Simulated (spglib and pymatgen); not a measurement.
## CaTi4(CuO4)3 structure problem

```cif
data_Ca2Cu6O24Ti8
_chemical_formula_sum 'Ca2 Ti8 Cu6 O24'
_space_group_name_H-M_alt 'Im-3'
_space_group_IT_number 204
_space_group_name_Hall '-I 2 2 3'
_cell_length_a 7.46007
_cell_length_b 7.46007
_cell_length_c 7.46007
_cell_angle_alpha 90.000
_cell_angle_beta 90.000
_cell_angle_gamma 90.000
loop_
_atom_site_label
_atom_site_type_symbol
_atom_site_symmetry_multiplicity
_atom_site_Wyckoff_symbol
_atom_site_fract_x
_atom_site_fract_y
_atom_site_fract_z
_atom_site_occupancy
Ca1 Ca 2 a 0.00000 0.00000 0.00000 1
Ti1 Ti 8 c 0.25000 0.25000 0.25000 1
Cu1 Cu 6 b 0.00000 0.00000 0.50000 1
O1 O 24 g 0.00000 0.30270 0.17718 1
```

**Question.** Treat the ions as point charges Ca +2, Ti +4, Cu +2, O -2: what are the Madelung potentials and the lattice sum per formula unit?

**Answer.** Ewald energy -746.08 eV per CaTi4(CuO4)3 (-71986 kJ/mol). Potentials: Ca (2a) -21.08 V, Ti (8c) -44.22 V, Cu (6b) -25.39 V, O (24g) 24.59 V (zero of potential: the cell average). This is the point-charge term alone, without repulsion, polarisation or covalency.

The structure is the DFT-relaxed one (GGA, GGA+U or r2SCAN) of Materials Project entry mp-22592. (spglib and pymatgen; tolerance 0.01 Å.)
